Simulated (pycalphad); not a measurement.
An equivalent pycalphad script:

```python
from pycalphad import Database, equilibrium, calculate, variables as v
import numpy as np
db = Database('COST507.tdb')
comps = ['AL', 'SN', 'ZN', 'VA']
phases = ['BCT_A5', 'FCC_A1', 'HCP_ZN', 'LIQUID']
eq = equilibrium(db, comps, phases, {v.X('SN'): 0.002, v.X('ZN'): 0.0087, v.T: np.arange(1100, 349, -25), v.P: 101325, v.N: 1}, output=['HM', 'SM'])
```

CALPHAD calculation (pycalphad, COST 507 light-alloy database (1999)), 1 atm. These are 1990s assessments: newer ones move some temperatures and phases. Amounts are mole fractions of atoms.

Results at three of the temperatures:

```
T = 975.00 K, P = 101325 Pa, N = 1 mol of atoms
G = -41469 J/mol, H = 30257 J/mol, S = 73.57 J/(mol K)  (SER reference)
chemical potentials (J/mol): Al -40930, Sn -105197, Zn -88103
phase             fraction      x(Al)      x(Sn)      x(Zn)
LIQUID              1.0000     0.9893     0.0020     0.0087
```

```
T = 625.00 K, P = 101325 Pa, N = 1 mol of atoms
G = -21431 J/mol, H = 8807 J/mol, S = 48.38 J/(mol K)  (SER reference)
chemical potentials (J/mol): Al -21214, Sn -38017, Zn -42200
phase             fraction      x(Al)      x(Sn)      x(Zn)
FCC_A1              0.9981     0.9910   0.000287     0.0087
LIQUID              0.0019     0.0739     0.8996     0.0265
```

```
T = 450.00 K, P = 101325 Pa, N = 1 mol of atoms
G = -13721 J/mol, H = 3981 J/mol, S = 39.34 J/(mol K)  (SER reference)
chemical potentials (J/mol): Al -13602, Sn -23983, Zn -24856
phase             fraction      x(Al)      x(Sn)      x(Zn)
FCC_A1              0.9980     0.9913   9.95e-06     0.0087
BCT_A5              0.0020     0.0050     0.9937     0.0013
```

Changes of the phase set, refined by bisection:

```json
[
 {"T (°C)": "655.6", "phases above": "liquid", "phases below": "fcc + liquid"},
 {"T (°C)": "223.1", "phases above": "fcc + liquid", "phases below": "bct (Sn) + fcc"}
]
```

FCC_A1 is fcc; BCT_A5 is bct (Sn).
